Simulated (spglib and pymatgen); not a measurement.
# Tm(CoGe)₆: one structure

A powder of Tm(CoGe)6 is hexagonal.

Simulated powder pattern, Cu Kα, λ = 1.54184 Å (kinematic, ideal powder, no thermal factors, no anomalous dispersion; the 18 strongest lines at most, above 1 %, up to 2θ = 90°):

| 2θ (°) | I/Imax (%) |
|---|---|
| 11.27 | 9.3 |
| 23.18 | 12 |
| 34.25 | 11 |
| 35.34 | 71 |
| 40.08 | 41 |
| 41.04 | 55 |
| 42.39 | 100 |
| 46.24 | 24 |
| 47.38 | 40 |
| 50.04 | 22 |
| 50.93 | 8.3 |
| 54.49 | 17 |
| 63.44 | 13 |
| 66.64 | 18 |
| 68.28 | 23 |
| 74.76 | 30 |
| 83.00 | 25 |
| 88.40 | 8.7 |

Index the lines and give the lattice centring and cell parameters.

Centring P, a = 5.0793 Å, b = 5.0793 Å, c = 7.8534 Å, α = 90.00°, β = 90.00°, γ = 120.00°. Lines: 11.27° (0001), 23.18° (1 0 -1 1), 34.25° (0003), 35.34° (1 1 -2 0), 40.08° (1 0 -1 3), 41.04° (2 0 -2 0), 42.39° (1 1 -2 2), 46.24° (0004), 47.38° (2 0 -2 2), 50.04° (1 1 -2 3), 50.93° (1 0 -1 4), 54.49° (2 0 -2 3), 63.44° (3 0 -3 0), 66.64° (2 1 -3 3), 68.28° (3 0 -3 2), 74.76° (2 2 -4 0), 83.00° (1 1 -2 6), 88.40° (3 1 -4 3). The structure behind the pattern has space group P6/mmm (No. 191); the lines alone need not fix it.

Structure: Materials Project mp-1104464, relaxed with DFT. (spglib and pymatgen; tolerance 0.01 Å.)
